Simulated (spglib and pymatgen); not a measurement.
# Tb₂NiAs₂ in P6₃/mmc

Space group P6₃/mmc (No. 194); a = 4.0886 Å, b = 4.0886 Å, c = 14.3307 Å, α = 90.00°, β = 90.00°, γ = 120.00°

```
atom  site  symmetry       x       y       z
----  ----  --------  ------  ------  ------
Tb      4f       3m.  0.3333  0.6667  0.1176
Ni      2b      -6m2  0.0000  0.0000  0.2500
As      2a      -3m.  0.0000  0.0000  0.0000
As      2d      -6m2  0.6667  0.3333  0.2500
```

All Ni atoms are moved by 0.15 Å along [110], the rest is kept.

Question: What space group results, and how do the sites split?

Answer: Orthorhombic, point group mm2 (order 4, from 24), Pearson symbol oS20. (No energy is implied.) Sites in one of the equivalent settings:

Space group Ama2 (No. 40); a = 14.3307 Å, b = 7.0816 Å, c = 4.0886 Å, α = 90.00°, β = 90.00°, γ = 90.00°

| atom | site | symmetry | x | y | z |
|---|---|---|---|---|---|
| Tb | 8c | 1 | 0.1176 | 0.3333 | 0.0000 |
| Ni | 4b | m.. | 0.2500 | 0.0000 | 0.0367 |
| As | 4a | ..2 | 0.0000 | 0.0000 | 0.0000 |
| As | 4b | m.. | 0.2500 | 0.1667 | 0.5000 |

Coordinates from mp-1079205 of the Materials Project (computed, not measured). By spglib and pymatgen, symprec 0.01 Å.
